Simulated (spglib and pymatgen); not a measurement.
ErAlB₁₄: a form to analyse

An unreduced description of a crystal follows.

```
CELL_PARAMETERS angstrom
      0.00000     0.00000     8.22973
      0.00000    10.45625    -8.22973
     -2.95570    -5.22813     4.11486
ATOMIC_POSITIONS crystal
  Al 0.90655 0.38416 0.20952
  Al 0.90655 0.88416 0.20952
  B  0.27841 0.55189 0.20492
  B  0.68317 0.66090 0.38504
  B  0.30521 0.60742 0.03400
  B  0.98339 0.79382 0.70952
  B  0.53469 0.21643 0.21412
  B  0.30521 0.28294 0.38504
  B  0.12993 0.78294 0.38504
  B  0.93835 0.21183 0.20492
  B  0.27286 0.21671 0.70952
  B  0.50789 0.16090 0.38504
  B  0.53469 0.71183 0.20492
  B  0.92568 0.52843 0.70952
  B  0.67596 0.02843 0.70952
  B  0.14903 0.29382 0.70952
  B  0.93835 0.71643 0.21412
  B  0.87475 0.05189 0.20492
  B  0.70534 0.71671 0.70952
  B  0.87475 0.55649 0.21412
  B  0.50789 0.48538 0.03400
  B  0.54024 0.55161 0.70952
  B  0.10776 0.05161 0.70952
  B  0.82971 0.97450 0.70952
  B  0.88742 0.23989 0.70952
  B  0.68317 0.98538 0.03400
  B  0.13714 0.73989 0.70952
  B  0.27841 0.05649 0.21412
  B  0.12993 0.10742 0.03400
  B  0.66407 0.47450 0.70952
  Er 0.50368 0.13416 0.70952
  Er 0.30942 0.63416 0.70952
```

Question: Reduce this cell to its standard setting and name the space group.

Answer: Orthorhombic, point group mmm, Pearson symbol oI64; the primitive cell holds 32 atoms. Sites, in one of the equivalent choices of origin:

Space group Imma (No. 74); a = 5.911 Å, b = 10.456 Å, c = 8.230 Å, α = β = γ = 90.00°

| atom | site | symmetry | x | y | z |
|---|---|---|---|---|---|
| Er | 4e | mm2 | 0.0000 | 0.2500 | 0.6529 |
| Al | 4c | .2/m. | 0.2500 | 0.2500 | 0.2500 |
| B | 8h | m.. | 0.0000 | 0.6674 | 0.0338 |
| B | 8h | m.. | 0.0000 | 0.1443 | 0.3749 |
| B | 8h | m.. | 0.0000 | 0.0903 | 0.1672 |
| B | 16j | 1 | 0.1622 | 0.5610 | 0.1624 |
| B | 16j | 1 | 0.2477 | 0.0800 | 0.0482 |

Coordinates from mp-1198758 of the Materials Project (computed, not measured). By spglib and pymatgen, symprec 0.01 Å.
